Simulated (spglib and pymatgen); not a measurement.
Space group C2/c (No. 15); a = 11.541 Å, b = 5.329 Å, c = 5.281 Å, α = γ = 90.00°, β = 103.23°

```
atom  site  symmetry       x       y       z
----  ----  --------  ------  ------  ------
Li      4e         2  0.0000  0.0973  0.7500
Mn      4d        -1  0.2500  0.2500  0.5000
F       8f         1  0.0959  0.1292  0.4949
F       8f         1  0.1949  0.4145  0.1772
```

Task: Expand the sites to the full conventional cell.

Result: 24 atoms, in fractional coordinates:

```
atom       x       y       z
----  ------  ------  ------
Li    0.0000  0.0973  0.7500
Li    0.0000  0.9027  0.2500
Li    0.5000  0.4027  0.2500
Li    0.5000  0.5973  0.7500
Mn    0.2500  0.2500  0.5000
Mn    0.2500  0.7500  0.0000
Mn    0.7500  0.2500  0.0000
Mn    0.7500  0.7500  0.5000
F     0.0959  0.1292  0.4949
F     0.0959  0.8708  0.9949
F     0.4041  0.3708  0.5051
F     0.4041  0.6292  0.0051
F     0.5959  0.3708  0.9949
F     0.5959  0.6292  0.4949
F     0.9041  0.1292  0.0051
F     0.9041  0.8708  0.5051
F     0.1949  0.4145  0.1772
F     0.1949  0.5855  0.6772
F     0.3051  0.0855  0.8228
F     0.3051  0.9145  0.3228
F     0.6949  0.0855  0.6772
F     0.6949  0.9145  0.1772
F     0.8051  0.4145  0.3228
F     0.8051  0.5855  0.8228
```

Structure: Materials Project mp-1176638, relaxed with DFT. (spglib and pymatgen; tolerance 0.01 Å.)
